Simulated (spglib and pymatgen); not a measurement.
Space group Imm2 (No. 44); a = 3.9452 Å, b = 15.7095 Å, c = 9.4554 Å, α = β = γ = 90.00°

```tsv
atom	site	symmetry	x	y	z
Dy	4d	m..	0.0000	0.1853	0.1024
Dy	4d	m..	0.0000	0.1464	0.7459
Dy	2b	mm2	0.0000	0.5000	0.4777
Dy	4d	m..	0.5000	0.1309	0.3922
Te	2a	mm2	0.0000	0.0000	0.2381
Te	2b	mm2	0.0000	0.5000	0.1401
Ir	4d	m..	0.0000	0.2606	0.4046
```

### Question
How many optical modes are there at Γ, of which symmetry, and which show in IR and Raman spectra?

### Answer
Point group mm2, 11 atoms in the primitive cell, 33 modes. Γ = 11A1 + 4A2 + 7B1 + 11B2. Acoustic: A1 + B1 + B2. IR active: 10A1 + 6B1 + 10B2. Raman active: 10A1 + 4A2 + 6B1 + 10B2. Silent: none. (Labels as in phonopy's character tables, standard setting.)

Coordinates from mp-567598 of the Materials Project (computed, not measured). (spglib and pymatgen; tolerance 0.01 Å.)
